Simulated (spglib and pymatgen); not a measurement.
Space group Pnnm (No. 58); a = 8.462 Å, b = 8.647 Å, c = 6.024 Å, α = 90.00°, β = 90.00°, γ = 90.00°

```tsv
atom	site	symmetry	x	y	z
Mn	4e	..2	0.0000	0.0000	0.2398
Mn	4g	..m	0.6473	0.1264	0.0000
As	4g	..m	0.2611	0.2451	0.0000
O	4g	..m	0.8682	0.0703	0.0000
O	4g	..m	0.3657	0.4176	0.0000
O	4g	..m	0.4048	0.1076	0.0000
O	8h	1	0.1476	0.2299	0.2304
```

Question: How many optical modes are there at Γ, of which symmetry, and which show in IR and Raman spectra?

Answer: Point group mmm, 32 atoms in the primitive cell, 96 modes. Γ = 14Ag + 14B1g + 10B2g + 10B3g + 9Au + 9B1u + 15B2u + 15B3u. Acoustic: B1u + B2u + B3u. IR active: 8B1u + 14B2u + 14B3u. Raman active: 14Ag + 14B1g + 10B2g + 10B3g. Silent: 9Au. (Labels as in phonopy's character tables, standard setting.)

The structure is the DFT-relaxed one (GGA, GGA+U or r2SCAN) of Materials Project entry mp-1205062. By spglib and pymatgen, symprec 0.01 Å.
